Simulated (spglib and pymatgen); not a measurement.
TmMgSn: one structure

TmMgSn: tetragonal, a = 4.3407 Å, b = 4.3407 Å, c = 15.7224 Å, α = 90.00°, β = 90.00°, γ = 90.00°.

Task: Compute d for (130) and (3 -1 0) and their interplanar angle.

Result: d(130) = 1.373 Å, d(3 -1 0) = 1.373 Å, angle between normals 90.0°; both lie in the zone [0 0 -1].

Task: Compute d for (310) and (3 1 -2) and their interplanar angle.

Result: d(310) = 1.373 Å, d(3 1 -2) = 1.352 Å, angle between normals 9.9°; both lie in the zone [-1 3 0].

Task: Compute d for (-1 2 3) and (-1 1 2) and their interplanar angle.

Result: d(-1 2 3) = 1.820 Å, d(-1 1 2) = 2.859 Å, angle between normals 17.2°; both lie in the zone [1 -1 1].

Structure: Materials Project mp-1072345, relaxed with DFT. Analysis: spglib and pymatgen, 0.01 Å.
